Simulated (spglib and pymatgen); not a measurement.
## Dy5(SiSb)2: one structure

An unreduced description of a crystal follows.

```yaml
crystal:
  lattice:
    - [-7.53967, -3.91928, -7.86313]
    - [7.53967, -3.91928, 7.86313]
    - [0.00000, 7.83855, 7.86313]
  atoms:
    - { symbol: Dy, position: [0.49645, 0.15973, 0.99792] }
    - { symbol: Dy, position: [0.58291, 0.74315, 0.00096] }
    - { symbol: Dy, position: [0.70560, 0.11736, 0.41536] }
    - { symbol: Dy, position: [0.25101, 0.41125, 0.50096] }
    - { symbol: Dy, position: [0.58285, 0.74309, 0.33280] }
    - { symbol: Dy, position: [0.82835, 0.49163, 0.49792] }
    - { symbol: Dy, position: [0.16019, 0.82347, 0.32976] }
    - { symbol: Dy, position: [0.91475, 0.07499, 0.83280] }
    - { symbol: Dy, position: [0.70560, 0.11736, 0.91536] }
    - { symbol: Dy, position: [0.82829, 0.49157, 0.82976] }
    - { symbol: Sb, position: [0.32117, 0.32255, 0.82574] }
    - { symbol: Sb, position: [0.09003, 0.91217, 0.00498] }
    - { symbol: Sb, position: [0.09003, 0.91217, 0.50498] }
    - { symbol: Sb, position: [0.32117, 0.32255, 0.32574] }
    - { symbol: Si, position: [0.46795, 0.87971, 0.04586] }
    - { symbol: Si, position: [0.94325, 0.35501, 0.78486] }
    - { symbol: Si, position: [0.20695, 0.61871, 0.28486] }
    - { symbol: Si, position: [0.20425, 0.61601, 0.54586] }
```

Task: Reduce this cell to its standard setting and name the space group.

Result: Orthorhombic, point group mmm, Pearson symbol oS36; the primitive cell holds 18 atoms. Sites, in one of the equivalent choices of origin:

Space group Cmce (No. 64); a = 15.079 Å, b = 7.839 Å, c = 7.863 Å, α = β = γ = 90.00°

```
atom  site  symmetry       x       y       z
----  ----  --------  ------  ------  ------
Dy     16g         1  0.1258  0.3340  0.1659
Dy      4a     2/m..  0.0000  0.0000  0.0000
Si      8f       m..  0.0000  0.1319  0.3695
Sb      8d       2..  0.2052  0.0000  0.0000
```

Coordinates from mp-1212829 of the Materials Project (computed, not measured). Analysis: spglib and pymatgen, 0.01 Å.
